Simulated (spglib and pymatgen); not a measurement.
```
VP2
1.0
    4.20533    -1.55745     0.00000
    4.20533     1.55745     0.00000
   -3.49596     0.00000     6.24315
V P
2 4
Direct
  0.15654   0.15654   0.69837
  0.84346   0.84346   0.30163
  0.85771   0.85771   0.96971
  0.14229   0.14229   0.03029
  0.60052   0.60052   0.40305
  0.39948   0.39948   0.59695
```

Question: Give the reciprocal lattice vectors (with 2π) and the volume of the Brillouin zone.

Answer: rows in 1/Å:
```
 0.7470  -2.0171   0.4183
 0.7470   2.0171   0.4183
 0.0000   0.0000   1.0064
```

Zone volume 3.033 Å⁻³.

Question: How many irreducible k-points remain of a Γ-centred 8×8×4 mesh, with time reversal?

Answer: 78 of 256.

Structure: Materials Project mp-9923, relaxed with DFT. (spglib and pymatgen; tolerance 0.01 Å.)
